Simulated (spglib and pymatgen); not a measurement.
The cell below is in an arbitrary setting: basis, origin, orientation and order of atoms are not standard.

```yaml
crystal:
  lattice:
    - [-2.41151, 4.17969, 0.00000]
    - [-0.02297, 8.35938, 6.69107]
    - [2.41151, 4.17969, 0.00000]
  atoms:
    - { symbol: Al, position: [0.26000, 0.23076, 0.07754] }
    - { symbol: Al, position: [0.60127, 0.56139, 0.94621] }
    - { symbol: Al, position: [0.78993, 0.90013, 0.08007] }
    - { symbol: Al, position: [0.92728, 0.23076, 0.74482] }
    - { symbol: Ge, position: [0.13427, 0.90131, 0.40913] }
    - { symbol: Ge, position: [0.93269, 0.56021, 0.29291] }
    - { symbol: W, position: [0.48055, 0.88976, 0.75073] }
    - { symbol: W, position: [0.25119, 0.57176, 0.61609] }
    - { symbol: W, position: [0.59377, 0.23076, 0.41131] }
```

### Question
Determine the space group and list the independent atoms.

### Answer
Monoclinic, point group 2, Pearson symbol mS18; the primitive cell holds 9 atoms. Sites, in one of the equivalent choices of origin:

Space group C2 (No. 5); a = 4.8230 Å, b = 8.3594 Å, c = 6.6911 Å, α = 90.00°, β = 90.20°, γ = 90.00°

| atom | site | symmetry | x | y | z |
|---|---|---|---|---|---|
| Al | 2b | 2 | 0.5000 | 0.6522 | 0.5000 |
| Al | 4c | 1 | 0.7363 | 0.0878 | 0.1694 |
| Al | 2b | 2 | 0.5000 | 0.3194 | 0.5000 |
| Ge | 4c | 1 | 0.2287 | 0.9256 | 0.1705 |
| W | 4c | 1 | 0.2263 | 0.2580 | 0.1590 |
| W | 2b | 2 | 0.5000 | 0.9859 | 0.5000 |

Structure: Materials Project mp-1228701, relaxed with DFT. Analysis: spglib and pymatgen, 0.01 Å.
